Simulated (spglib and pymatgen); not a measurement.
Space group P2₁/m (No. 11); a = 4.4344 Å, b = 5.3232 Å, c = 6.2223 Å, α = 90.00°, β = 105.54°, γ = 90.00°

```tsv
atom	site	symmetry	x	y	z
La	2e	m	0.6632	0.2500	0.2973
As	2e	m	0.0780	0.7500	0.1454
O	2e	m	0.3291	0.2500	0.8804
O	4f	1	0.1927	0.5027	0.3419
```

Describe the stacking of atomic layers parallel to (110) and the surface mesh of an ideal cut.

Surface mesh 6.222 Å × 6.928 Å, angle 99.9°, area 42.47 Å². The stacking repeats (up to a lateral shift) every 3.332 Å. Layers (atoms within 0.1 Å grouped), per mesh:

| layer | height (Å) | atoms | formal charge | gap to next (Å) |
|---|---|---|---|---|
| 1 | 0.00 | La | +3 | 0.31 |
| 2 | 0.31 | As O | +1 | 0.41 |
| 3 | 0.73 | O | -2 | 0.39 |
| 4 | 1.11 | O | -2 | 0.53 |
| 5 | 1.64 | O | -2 | 0.39 |
| 6 | 2.03 | O | -2 | 0.41 |
| 7 | 2.44 | O As | +1 | 0.31 |
| 8 | 2.75 | La | +3 | 0.58 |

With formal charges La +3, As +3, O -2: the layers are charged, but a repeat unit that starts at layer 5 has no dipole, Tasker type II (non-polar for that cut).

The structure is the DFT-relaxed one (GGA, GGA+U or r2SCAN) of Materials Project entry mp-1079050. Worked out with spglib and pymatgen to 0.01 Å.
